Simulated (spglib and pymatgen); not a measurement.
An unreduced description of a crystal follows.

```yaml
crystal:
  lattice:
    - [-3.90715, -3.77735, 0.34999]
    - [1.58605, -2.56139, -9.93833]
    - [2.26243, 2.49561, 9.82344]
  atoms:
    - { symbol: Cr, position: [0.44507, 0.53147, 0.82232] }
    - { symbol: Cr, position: [0.24077, 0.53147, 0.41372] }
    - { symbol: La, position: [0.02276, 0.53147, 0.97770] }
    - { symbol: La, position: [0.84292, 0.53147, 0.61802] }
    - { symbol: La, position: [0.66308, 0.53147, 0.25834] }
    - { symbol: N, position: [0.75650, 0.03147, 0.94518] }
    - { symbol: N, position: [0.42934, 0.03147, 0.29086] }
    - { symbol: N, position: [0.25650, 0.03147, 0.94518] }
    - { symbol: N, position: [0.14918, 0.53147, 0.23054] }
    - { symbol: N, position: [0.92934, 0.03147, 0.29086] }
    - { symbol: N, position: [0.53666, 0.53147, 0.00550] }
```

Task: What is the symmetry of this crystal? Give space group, standard cell and sites.

Result: Tetragonal, point group 4/mmm, Pearson symbol tI22; the primitive cell holds 11 atoms. Sites, in one of the equivalent choices of origin:

Space group I4/mmm (No. 139); a = 3.8508 Å, b = 3.8508 Å, c = 20.0432 Å, α = 90.00°, β = 90.00°, γ = 90.00°

| atom | site | symmetry | x | y | z |
|---|---|---|---|---|---|
| La | 4e | 4mm | 0.0000 | 0.0000 | 0.1798 |
| La | 2a | 4/mmm | 0.0000 | 0.0000 | 0.0000 |
| Cr | 4e | 4mm | 0.0000 | 0.0000 | 0.3979 |
| N | 4e | 4mm | 0.0000 | 0.0000 | 0.3063 |
| N | 8g | 2mm. | 0.0000 | 0.5000 | 0.0864 |

The structure is the DFT-relaxed one (GGA, GGA+U or r2SCAN) of Materials Project entry mp-569565. Analysis: spglib and pymatgen, 0.01 Å.
